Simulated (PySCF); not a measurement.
Gas-phase reaction: 2 InCl₃ + 3 Br₂ + 3 CCl₂ ⇌ 2 InBr₃ + 3 CCl₄

Computed with PySCF (xtb for GFN2) and rigid-rotor harmonic-oscillator thermochemistry at 1 bar. † marks an energy on the PBE0/def2-TZVP geometry and frequencies; other levels use their own. All species are closed-shell singlets. In: scalar-relativistic def2 core potential, no spin-orbit coupling. Br: all electrons, no relativistic terms.

GFN2-xTB gives ΔH°(298 K) = -688 kJ.

**Question.** What do ωB97M-V/def2-TZVP†, M06-2X/def2-TZVP†, HF/def2-TZVP† give?

**Answer.** ωB97M-V/def2-TZVP†: -847 kJ; M06-2X/def2-TZVP†: -865 kJ; HF/def2-TZVP†: -703 kJ. For scale, ΔH°(298 K) is -688 kJ at this level, -847 kJ at ωB97M-V/def2-TZVP†, and runs from -1022 to -650 kJ over the 18 levels computed († marks an energy on the PBE0/def2-TZVP geometry).
